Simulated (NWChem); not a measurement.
System meant: C3H5BO2; SMILES CB1OC=CO1

NWChem input:

```
start job
memory heap 200 mb stack 900 mb global 1100 mb
geometry units angstroms noautosym nocenter noautoz
  C      0.002896     2.211664     0.003269
  B      0.003442     0.653926     0.013480
  O     -1.123966    -0.147856     0.009109
  C     -0.670302    -1.436555    -0.003555
  C      0.670430    -1.438878    -0.003961
  O      1.127969    -0.151123     0.008450
  H     -0.782678     2.615682     0.659050
  H      0.974671     2.619758     0.314207
  H     -0.206596     2.584663    -1.013187
  H     -1.397230    -2.245249    -0.008974
  H      1.394975    -2.249661    -0.009809
end
basis spherical
  * library 6-31g*
end
dft
  xc xtpss03 ctpss03
  iterations 150
end
property
  shielding
end
task dft property
```

End of the output:

```
 Vector   25  Occ=0.000000D+00  E= 9.022058D-02
              MO Center= -2.0D-02,  8.5D-01, -4.4D-02, r^2= 5.8D+00
   Bfn.  Coefficient  Atom+Function         Bfn.  Coefficient  Atom+Function
  ----- ------------  ---------------      ----- ------------  ---------------
     6      1.815937   1 C  s                20     -1.021607   2 B  s
    90     -0.737438   9 H  s                34      0.689731   3 O  s
    76      0.692902   6 O  s                86     -0.692578   7 H  s
    88     -0.638180   8 H  s                62     -0.393783   5 C  s
    48     -0.387824   4 C  s                50     -0.362357   4 C  py

 center of mass
 --------------
 x =   0.00272581 y =  -0.04940021 z =   0.00717597

 moments of inertia (a.u.)
 ------------------
         521.280258865626           0.048672489663           0.056510708680
           0.048672489663         208.780821020785          -0.893143501249
           0.056510708680          -0.893143501249         718.807020087418

     Multipole analysis of the density
     ---------------------------------

     L   x y z        total         alpha         beta         nuclear
     -   - - -        -----         -----         ----         -------
     0   0 0 0     -0.000000    -22.000000    -22.000000     44.000000

     1   1 0 0     -0.009048     -0.052258     -0.052258      0.095469
     1   0 1 0     -0.356119     -0.386286     -0.386286      0.416452
     1   0 0 1     -0.019494     -0.126605     -0.126605      0.233716

     2   2 0 0    -26.549217    -68.949577    -68.949577    111.349938
     2   1 1 0     -0.032629      0.026336      0.026336     -0.085300
     2   1 0 1     -0.000409      0.014797      0.014797     -0.030003
     2   0 2 0    -21.593608   -166.381513   -166.381513    311.169418
     2   0 1 1     -0.030458     -0.196964     -0.196964      0.363471
     2   0 0 2    -25.778337    -15.678483    -15.678483      5.578628

          -----------------------------------------
          Chemical Shielding Tensors (GIAO, in ppm)
          -----------------------------------------

 ------------------------------------------------------------------------
  xtpss03: d2 not coded                    0
 ------------------------------------------------------------------------
 ------------------------------------------------------------------------
  current input line :
    26: task dft property
 ------------------------------------------------------------------------
 ------------------------------------------------------------------------
 This error has not yet been assigned to a category
 ------------------------------------------------------------------------
 For more information see the NWChem manual at https://nwchemgit.github.io

0: xtpss03: d2 not coded:Received an Error in Communication
```

### Question
Find the fault in this run and fix the input.

### Answer
The run crashed. Cause: this functional's second derivatives, which shieldings need, aren't coded here; the fix takes a hybrid GGA instead. This input runs:
```
start job
memory heap 200 mb stack 900 mb global 1100 mb
geometry units angstroms noautosym nocenter noautoz
  C      0.002896     2.211664     0.003269
  B      0.003442     0.653926     0.013480
  O     -1.123966    -0.147856     0.009109
  C     -0.670302    -1.436555    -0.003555
  C      0.670430    -1.438878    -0.003961
  O      1.127969    -0.151123     0.008450
  H     -0.782678     2.615682     0.659050
  H      0.974671     2.619758     0.314207
  H     -0.206596     2.584663    -1.013187
  H     -1.397230    -2.245249    -0.008974
  H      1.394975    -2.249661    -0.009809
end
basis spherical
  C library 6-31g*
  B library 6-31g*
  O library 6-31g*
  H library 6-31g*
end
dft
  xc pbe0
  iterations 150
end
property
  shielding
end
task dft property
```
It converges to -292.36568 Ha (PBE0/6-31G* (spherical d), GIAO).
